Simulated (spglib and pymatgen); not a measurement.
# NiSeO₃: one structure

Data:

```cif
data_Ni4O12Se4
_chemical_formula_sum 'Ni4 Se4 O12'
_space_group_name_H-M_alt 'P 1'
_space_group_IT_number 1
_cell_length_a 5.87230
_cell_length_b 7.49794
_cell_length_c 4.94119
_cell_angle_alpha 90.000
_cell_angle_beta 90.000
_cell_angle_gamma 90.000
loop_
_space_group_symop_operation_xyz
  'x, y, z'
loop_
_atom_site_label
_atom_site_type_symbol
_atom_site_fract_x
_atom_site_fract_y
_atom_site_fract_z
_atom_site_occupancy
Ni1 Ni 0.00000 0.00000 0.00000 1
Ni2 Ni 0.50000 0.00000 0.50000 1
Ni3 Ni 0.50000 0.50000 0.50000 1
Ni4 Ni 0.00000 0.50000 0.00000 1
Se1 Se 0.01810 0.25000 0.48021 1
Se2 Se 0.98190 0.75000 0.51979 1
Se3 Se 0.48190 0.75000 0.98021 1
Se4 Se 0.51810 0.25000 0.01979 1
O1 O 0.18271 0.42607 0.36067 1
O2 O 0.81729 0.57393 0.63933 1
O3 O 0.31729 0.57393 0.86067 1
O4 O 0.68271 0.42607 0.13933 1
O5 O 0.68271 0.07393 0.13933 1
O6 O 0.31729 0.92607 0.86067 1
O7 O 0.81729 0.92607 0.63933 1
O8 O 0.18271 0.07393 0.36067 1
O9 O 0.07052 0.25000 0.82529 1
O10 O 0.92948 0.75000 0.17471 1
O11 O 0.42948 0.75000 0.32529 1
O12 O 0.57052 0.25000 0.67471 1
```

Find the space group, the conventional cell and the occupied Wyckoff positions.

Orthorhombic, point group mmm, Pearson symbol oP20; the primitive cell holds 20 atoms. Sites, in one of the equivalent choices of origin:

Space group Pnma (No. 62); a = 5.872 Å, b = 7.498 Å, c = 4.941 Å, α = β = γ = 90.00°

```tsv
atom	site	symmetry	x	y	z
Ni	4a	-1	0.0000	0.0000	0.0000
Se	4c	.m.	0.0181	0.2500	0.4802
O	8d	1	0.1827	0.0739	0.3607
O	4c	.m.	0.0705	0.2500	0.8253
```

Coordinates from mp-20460 of the Materials Project (computed, not measured). Analysis: spglib and pymatgen, 0.01 Å.
